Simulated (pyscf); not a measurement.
# Four-centre exchange: `[NH2][SiH2][NH2]` + `[SH2]` → `[NH2][SiH]([NH2])[SH]` + `[H][H]`

Gas phase, singlet surface, charge 0. Bonds broken: Si1–H4, S10–H11. Bonds formed: Si1–S10, H4–H11. Optimised with ωB97X-D3(BJ)/def2-SVP in PySCF.

Transition state (Å):

```xyz
12

Si    -0.7360     0.0014     0.2849
N      0.2246     1.3978     0.1255
N     -0.7572    -0.5850    -1.3500
H     -2.4619     0.3075     0.2338
H     -0.5862    -1.2717     1.0234
H      0.4664     1.9890     0.9105
H      0.7754     1.5461    -0.7126
H     -0.9386     0.0176    -2.1464
H     -1.0555    -1.5365    -1.5369
S     -1.3647     1.0006     2.5735
H     -2.2924     0.6006     1.0941
H     -1.5631    -0.1904     3.1697
```

One imaginary mode, 932i cm⁻¹; descent along it reached the two sides named.

| bond | change | reactant side (Å) | saddle | product side |
|---|---|---|---|---|
| Si1–H4 | breaks | 1.500 | 1.754 | 4.2 |
| S10–H11 | breaks | 1.347 | 1.791 | 3.1 |
| Si1–S10 | forms | 3.8 | 2.575 | 2.159 |
| H4–H11 | forms | 2.6 | 0.925 | 0.762 |

Electronic energies relative to the separated reactants (eV):

| level | barrier | reaction energy | reverse barrier |
|---|---|---|---|
| ωB97X-D3(BJ)/def2-TZVP | 1.57 | -0.68 | 2.25 |
| PBE/def2-TZVP | 1.30 | -0.57 | 1.87 |
| r²SCAN/def2-TZVP | 1.37 | -0.63 | 2.00 |
| B3LYP-D3(BJ)/def2-TZVP | 1.56 | -0.56 | 2.12 |
| PBE0-D3(BJ)/def2-TZVP | 1.39 | -0.60 | 1.99 |
| M06-2X/def2-TZVP | 1.59 | -0.62 | 2.22 |
| ωB97M-D3(BJ)/def2-TZVP | 1.62 | -0.55 | 2.17 |
| HF/def2-TZVP | 2.56 | -0.31 | 2.87 |

With ωB97M-D3(BJ)/def2-TZVP energies and thermal terms (ideal gas, 1 atm, RRHO with modes under 100 cm⁻¹ raised to 100, one conformer, R ln 2 for chiral ones without a mode under 150 cm⁻¹), in eV:

```json
[
 {"T (K)": "298", "ΔH‡": "1.61", "ΔG‡": "2.10", "ΔH": "-0.60", "ΔG": "-0.50"},
 {"T (K)": "600", "ΔH‡": "1.63", "ΔG‡": "2.59", "ΔH": "-0.55", "ΔG": "-0.43"},
 {"T (K)": "900", "ΔH‡": "1.65", "ΔG‡": "3.06", "ΔH": "-0.51", "ΔG": "-0.37"},
 {"T (K)": "1200", "ΔH‡": "1.69", "ΔG‡": "3.53", "ΔH": "-0.48", "ΔG": "-0.33"}
]
```

One saddle was located; it need not be the lowest between these sides.
